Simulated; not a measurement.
Input and output of a self-consistent single point for LaB6 (P4mm, 7 atoms in the cell) (unnamed code).

Level of theory: PBE (plane waves, PAW; the unnamed code).

```xyz
7
Lattice="4.1475 0.0000 0.0000 0.0000 4.1475 0.0000 0.0000 0.0000 4.1475" Properties=species:S:1:pos:R:3 pbc="T T T"
La     0.0000     0.0000     0.0500
B      3.3222     2.0738     2.0738
B      2.0738     0.8254     2.0738
B      2.0738     3.3222     2.0738
B      0.8254     2.0738     2.0738
B      2.0738     2.0738     3.3222
B      2.0738     2.0738     0.8254
```

Reference input (self-consistent single point, DFT, PBE, plane waves, default PAW files): basis.ecutwfc = 420 eV; kpoints.mp_grid.grid = 8 8 8; hamiltonian.xc = pbe; hamiltonian.pseudopotentials = {kind: paw} (the program's default PAW files); scf.occupations.method = fermi_dirac; scf.occupations.width = 0.1 eV. This run's input differs from it in these lines:

Input for the unnamed code:
```diff
@@ -15,3 +15,3 @@
 basis:
-  ecutwfc: 420.0 eV
+  ecutwfc: 380.0 eV
 kpoints:
```

Output (repeated stretches shortened):

```
SCF iter   1: F=—  HF=-7189.486274 eV  |F-HF|=—  |Δ(HF+E_count)|=         —  Δρ=3.87e-3  dr2=1.08e-2  ethr=1.77e-3  ⟨swp⟩=4.6  Hψ=7485  notcnv=0
all-band conjugate gradients solve this SCF's bands
preconditioner: auto → Kerker (q_TF=auto, 2.348 Å⁻¹)
SCF iter   2: F=—  HF=-7189.483283 eV  |F-HF|=—  |Δ(HF+E_count)|=   2.99e-3  Δρ=1.72e-3  dr2=1.96e-3  ethr=3.74e-5  ⟨swp⟩=2.3  Hψ=3723  notcnv=0
SCF iter   3: F=—  HF=-7189.482842 eV  |F-HF|=—  |Δ(HF+E_count)|=   4.41e-4  Δρ=4.00e-4  dr2=1.32e-4  ethr=6.76e-6  ⟨swp⟩=2.0  Hψ=3168  notcnv=0
SCF iter   4: F=—  HF=-7189.482843 eV  |F-HF|=—  |Δ(HF+E_count)|=   1.31e-6  Δρ=7.20e-5  dr2=3.86e-6  ethr=4.55e-7  ⟨swp⟩=2.3  Hψ=2360  notcnv=0
SCF iter   5: F=—  HF=-7189.482863 eV  |F-HF|=—  |Δ(HF+E_count)|=   1.98e-5  Δρ=2.01e-5  dr2=3.85e-7  ethr=1.33e-8  ⟨swp⟩=2.4  Hψ=2761  notcnv=0
SCF iter   6: F=-7189.482863 eV  HF=-7189.482863 eV  |F-HF|=2.86e-9  |Δ(HF+E_count)|=   1.48e-7  Δρ=4.07e-6  dr2=8.85e-9  ethr=3.45e-10  ⟨swp⟩=6.0  Hψ=7419  notcnv=0
SCF 1 converged in 6 iterations: F = -7189.482863 eV  dr2 = 8.85e-9
Free energy (F): -7189.482863 eV
Internal energy: -7189.456769 eV  (E = F + TS)
E sigma→0 (E₀):  -7189.469816 eV
Entropy (-TS):   -0.026094 eV (-3.728 meV/atom)
Fermi energy:    12.137263 eV
--- Forces (eV/Å), atoms counted from 1 ---
  atom   1  La     0.00000000     0.00000000    -0.27874462
  atom   2  B     -0.19296032     0.00000000     0.06300382
  atom   3  B      0.00000000     0.19296032     0.06300382
  atom   4  B      0.00000000    -0.19296032     0.06300382
  atom   5  B      0.19296032     0.00000000     0.06300382
  atom   6  B      0.00000000     0.00000000    -0.17211720
  atom   7  B     -0.00000000     0.00000000     0.19884730
--- Stress (GPa, compression-positive) ---
        0.874219       0.000000       0.000000
        0.000000       0.874219       0.000000
        0.000000       0.000000       0.928814
  P = ⅓ Tr σ = 0.8924 GPa (8.924 kbar)
  The stress holds the Pulay correction. Without it, at fixed plane waves, as pw.x and ABINIT print it: P = 0.1490 GPa
```

The run converged in 6 iterations. Against the reference run the free energy goes up by 4.5 meV/atom, the pressure moves little (0.87 to 0.89 GPa) and the largest force moves little (0.278 to 0.279 eV/Å).

The starting cell has typed, rounded lattice constants, without a prior relaxation at this level. Its lattice was rescaled by up to half a per cent. One atom was moved a little off its site on purpose. The unnamed code's pressure includes its estimate of the finite-basis (Pulay) stress. Without the estimate this run gives 0.15 GPa. The cutoff lies below the one recommended for these files.
